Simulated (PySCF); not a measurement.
C$_{2}$H$_{7}$BrClNOSi, singlet, at a GFN2-xTB geometry, atoms displaced at random by about 0.03 Å a coordinate; DF-R2SCAN/STO-3G, gradient in PySCF.

PySCF was given this input:
```python
from pyscf import gto, scf, dft

mol = gto.Mole()
mol.atom = '''
    C    -2.020608   -1.186897   -1.280567
    N    -1.154899   -0.112476   -1.274424
    C    -1.776302    1.179095   -1.629811
    Si    0.352038   -0.179260   -0.367141
    O     1.045622   -1.645190   -0.556141
    Cl    1.600961    1.321163   -0.910852
    Br    0.083463   -0.150346    1.771286
    H    -2.550509   -1.283453   -2.271205
    H    -1.573909   -2.119585   -1.069219
    H    -2.834966   -1.008962   -0.560537
    H    -2.502255    1.450371   -0.854993
    H    -1.026713    1.996889   -1.612278
    H    -2.206900    1.105666   -2.630056
    H     1.417366   -1.908570   -1.367194
'''
mol.basis = 'sto-3g'
mol.charge = 0
mol.spin = 0
mol.verbose = 4
mol.build()

mf = dft.RKS(mol)
mf.xc = 'r2scan'
mf = mf.density_fit(auxbasis='def2-universal-jkfit')
mf.kernel()
g = mf.nuc_grad_method()
g.auxbasis_response = False
grad = g.kernel()
```

It wrote (shortened):

```
PySCF version 2.14.0

[INPUT] verbose = 4
[INPUT] num. atoms = 14
[INPUT] num. electrons = 100
[INPUT] charge = 0
[INPUT] spin (= nelec alpha-beta = 2S) = 0
[INPUT] symmetry False subgroup None
[INPUT] Mole.unit = angstrom
[INPUT] Symbol           X                Y                Z      unit          X                Y                Z       unit  Magmom
[INPUT]  1 C     -2.020608000000  -1.186897000000  -1.280567000000 AA   -3.818395725105  -2.242910268068  -2.419920914156 Bohr   0.0
[INPUT]  2 N     -1.154899000000  -0.112476000000  -1.274424000000 AA   -2.182442811534  -0.212548835587  -2.408312326573 Bohr   0.0
[INPUT]  3 C     -1.776302000000   1.179095000000  -1.629811000000 AA   -3.356724294517   2.228166624844  -3.079896424804 Bohr   0.0
[INPUT]  4 Si     0.352038000000  -0.179260000000  -0.367141000000 AA    0.665255405440  -0.338752305090  -0.693795939099 Bohr   0.0
[INPUT]  5 O      1.045622000000  -1.645190000000  -0.556141000000 AA    1.975939209820  -3.108958522873  -1.050954176642 Bohr   0.0
[INPUT]  6 Cl     1.600961000000   1.321163000000  -0.910852000000 AA    3.025377826110   2.496636235909  -1.721260820012 Bohr   0.0
[INPUT]  7 Br     0.083463000000  -0.150346000000   1.771286000000 AA    0.157722211535  -0.284112763924   3.347245428276 Bohr   0.0
[INPUT]  8 H     -2.550509000000  -1.283453000000  -2.271205000000 AA   -4.819763488238  -2.425374663751  -4.291955422743 Bohr   0.0
[INPUT]  9 H     -1.573909000000  -2.119585000000  -1.069219000000 AA   -2.974256954988  -4.005435147736  -2.020531077181 Bohr   0.0
[INPUT] 10 H     -2.834966000000  -1.008962000000  -0.560537000000 AA   -5.357309312454  -1.906661850093  -1.059261412685 Bohr   0.0
[INPUT] 11 H     -2.502255000000   1.450371000000  -0.854993000000 AA   -4.728576643824   2.740803969012  -1.615702608420 Bohr   0.0
[INPUT] 12 H     -1.026713000000   1.996889000000  -1.612278000000 AA   -1.940206378531   3.773573311157  -3.046763856662 Bohr   0.0
[INPUT] 13 H     -2.206900000000   1.105666000000  -2.630056000000 AA   -4.170436584303   2.089405925243  -4.970085532269 Bohr   0.0
[INPUT] 14 H      1.417366000000  -1.908570000000  -1.367194000000 AA    2.678433558270  -3.606674589561  -2.583622219149 Bohr   0.0

nuclear repulsion = 770.171934012935
number of shells = 37
number of NR pGTOs = 189
number of NR cGTOs = 63
basis = sto-3g
ecp = {}

******** <class 'pyscf.df.df_jk.DFRKS'> ********
method = DFRKS
initial guess = minao
damping factor = 0
level_shift factor = 0
DIIS = <class 'pyscf.scf.diis.CDIIS'>
diis_start_cycle = 1
diis_space = 8
diis_damp = 0
SCF conv_tol = 1e-09
SCF conv_tol_grad = None
SCF max_cycles = 50
direct_scf = False
XC library pyscf.dft.libxc version 7.1.2
    S. Lehtola, C. Steigemann, M. J. T. Oliveira, and M. A. L. Marques,  SoftwareX 7, 1–5 (2018)
XC functionals = r2scan
    J. W. Furness, A. D. Kaplan, J. Ning, J. P. Perdew, and J. Sun,  J. Phys. Chem. Lett. 11, 8208–8215 (2020)
    J. W. Furness, A. D. Kaplan, J. Ning, J. P. Perdew, and J. Sun,  J. Phys. Chem. Lett. 11, 9248–9248 (2020)
    J. W. Furness, A. D. Kaplan, J. Ning, J. P. Perdew, and J. Sun,  J. Phys. Chem. Lett. 11, 8208–8215 (2020)
    J. W. Furness, A. D. Kaplan, J. Ning, J. P. Perdew, and J. Sun,  J. Phys. Chem. Lett. 11, 9248–9248 (2020)
radial grids:
    Treutler-Ahlrichs [JCP 102, 346 (1995); DOI:10.1063/1.469408] (M4) radial grids

becke partition: Becke, JCP 88, 2547 (1988); DOI:10.1063/1.454033
pruning grids: <function nwchem_prune>
grids dens level: 3
symmetrized grids: False
atomic radii adjust function: <function treutler_atomic_radii_adjust>
small_rho_cutoff = 0
Set gradient conv threshold to 3.16228e-05
Initial guess from minao.
tot grids = 183360
init E= -3492.10131769102
  HOMO = -0.360172774756736  LUMO = -0.139904042358389  gap/eV = 5.99382
cycle= 1 E= -3494.88684688896  delta_E= -2.79  |g|= 0.722  |ddm|= 4.66
  HOMO = -0.031129463118775  LUMO = 0.0847629445187845  gap/eV = 3.15359
cycle= 2 E= -3494.71164850838  delta_E= 0.175  |g|= 1.12  |ddm|= 3.01
  HOMO = -0.0883499226729466  LUMO = 0.120330959016459  gap/eV = 5.67850
cycle= 3 E= -3495.08215631206  delta_E= -0.371  |g|= 0.17  |ddm|= 2.03
  HOMO = -0.110454113957557  LUMO = 0.112249498747664  gap/eV = 6.06007
cycle= 4 E= -3495.09269695027  delta_E= -0.0105  |g|= 0.0671  |ddm|= 0.462
  HOMO = -0.100615385394715  LUMO = 0.106247240926217  gap/eV = 5.62902
cycle= 5 E= -3495.0941163942  delta_E= -0.00142  |g|= 0.0167  |ddm|= 0.127
  HOMO = -0.104562797058941  LUMO = 0.105730215625546  gap/eV = 5.72236
cycle= 6 E= -3495.09422013921  delta_E= -0.000104  |g|= 0.00399  |ddm|= 0.0388
  HOMO = -0.103850953333471  LUMO = 0.106550282080729  gap/eV = 5.72531
cycle= 7 E= -3495.09422630957  delta_E= -6.17e-06  |g|= 0.000227  |ddm|= 0.00769
  HOMO = -0.103849321098643  LUMO = 0.106552415277352  gap/eV = 5.72532
cycle= 8 E= -3495.09422632977  delta_E= -2.02e-08  |g|= 6.94e-05  |ddm|= 0.000517
  HOMO = -0.103853071382423  LUMO = 0.106553137594115  gap/eV = 5.72544
cycle= 9 E= -3495.09422633131  delta_E= -1.54e-09  |g|= 1.38e-05  |ddm|= 0.000112
  HOMO = -0.10385283988995  LUMO = 0.106553527570449  gap/eV = 5.72545
cycle= 10 E= -3495.09422633135  delta_E= -3.55e-11  |g|= 1.55e-06  |ddm|= 2.24e-05
  HOMO = -0.1038530107351  LUMO = 0.106553301061976  gap/eV = 5.72545
Extra cycle  E= -3495.09422633137  delta_E= -2.36e-11  |g|= 1.52e-06  |ddm|= 5.36e-06
converged SCF energy = -3495.09422633137

******** <class 'pyscf.df.grad.rks.Gradients'> for <class 'pyscf.df.df_jk.DFRKS'> ********
unit = Eh/Bohr
grid_response = False
--------------- DFRKS gradients ---------------
         x                y                z
0 C     0.0881865739     0.0188988928     0.0220768866
1 N    -0.0928916151    -0.0657102975     0.0039263893
2 C    -0.0199003950    -0.0045354643    -0.0156945924
3 Si     0.0357824593     0.0308216565     0.0227042885
4 O     0.0316429400     0.0021176769    -0.0995755289
5 Cl    -0.0231768702    -0.0369091967     0.0164588030
6 Br     0.0055140364    -0.0029901932    -0.0290156567
7 H    -0.0085090703     0.0010056594    -0.0081412276
8 H    -0.0230601492     0.0340028462    -0.0103369301
9 H     0.0106784497     0.0094446172    -0.0087406878
10 H     0.0184259802    -0.0034942866     0.0020688230
11 H    -0.0013558698     0.0072979480     0.0049080869
12 H     0.0113262379    -0.0031882808     0.0064469615
13 H    -0.0334303150     0.0138822392     0.0900400338
----------------------------------------------
```
